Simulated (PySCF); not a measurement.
Gas-phase reaction: H2SiO + 3 CH2CO (ketene) + 2 CH3SiH2 → 3 SiH2 + 4 CH3CO (acetyl)

Computed with PySCF (xtb for GFN2) and rigid-rotor harmonic-oscillator thermochemistry at 1 bar. † marks an energy on the PBE0/def2-TZVP geometry and frequencies; other levels use their own. CCSD(T) freezes the core. Open shells (unrestricted): CH3SiH2 (multiplicity 2), CH3CO (acetyl) (multiplicity 2); the rest are closed-shell singlets. GFN2 has no spin-polarisation term. H2SiO, CH3SiH2: computed as isolated molecules; such fragments, hydroxides, amides, oligomers or adducts are transient or little studied in the gas. CCSD(T) isn't extrapolated to the basis-set limit; its ΔH°(298 K) is 622.0 kJ in def2-SVP and 703.7 kJ in def2-TZVPP. The harmonic model lacks anharmonicity and excited electronic states, which grow with temperature; levels with a mode under 35 cm⁻¹ are left out. Internal rotation in CH3SiH2, CH3CO (acetyl) is treated as a harmonic vibration of one conformer, which makes the entropy rough. Warning, large T1 diagnostic: H2SiO (CCSD(T)/def2-SVP†).

ΔH° and ΔS° at 298 K: CCSD(T)/def2-SVP† 622 kJ, 200 J/K; GFN2-xTB 1022 kJ, 197 J/K; M06-2X/def2-TZVP† 751 kJ, 200 J/K.

Problem. With the heat capacities included, give log10 K (1 bar) at 500, 800, 1000, 1200, 2000 K from CCSD(T)/def2-SVP†, GFN2-xTB, M06-2X/def2-TZVP†.

Solution. 
```tsv
T (K)	CCSD(T)/def2-SVP†	GFN2-xTB	M06-2X/def2-TZVP†
500	-54.6	-96.5	-68.0
800	-30.4	-56.7	-38.8
1000	-22.4	-43.5	-29.1
1200	-17.1	-34.7	-22.7
2000	-6.6	-17.2	-9.9
```
